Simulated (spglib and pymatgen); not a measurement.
MnGePd in P-62m

Space group P-62m (No. 189); a = b = 6.6771 Å, c = 3.5666 Å, α = β = 90.00°, γ = 120.00°

```json
[
 {"atom": "Mn", "site": "3g", "symmetry": "m2m", "x": "0.4033", "y": "0.4033", "z": "0.5000"},
 {"atom": "Ge", "site": "1b", "symmetry": "-62m", "x": "0.0000", "y": "0.0000", "z": "0.5000"},
 {"atom": "Ge", "site": "2c", "symmetry": "-6..", "x": "0.3333", "y": "0.6667", "z": "0.0000"},
 {"atom": "Pd", "site": "3f", "symmetry": "m2m", "x": "0.0000", "y": "0.2649", "z": "0.0000"}
]
```

Problem. Expand the sites to the full conventional cell.

Solution. 9 atoms, in fractional coordinates:

| atom | x | y | z |
|---|---|---|---|
| Mn | 0.0000 | 0.5967 | 0.5000 |
| Mn | 0.4033 | 0.4033 | 0.5000 |
| Mn | 0.5967 | 0.0000 | 0.5000 |
| Ge | 0.0000 | 0.0000 | 0.5000 |
| Ge | 0.3333 | 0.6667 | 0.0000 |
| Ge | 0.6667 | 0.3333 | 0.0000 |
| Pd | 0.0000 | 0.2649 | 0.0000 |
| Pd | 0.2649 | 0.0000 | 0.0000 |
| Pd | 0.7351 | 0.7351 | 0.0000 |

Structure: Materials Project mp-610972, relaxed with DFT. (spglib and pymatgen; tolerance 0.01 Å.)
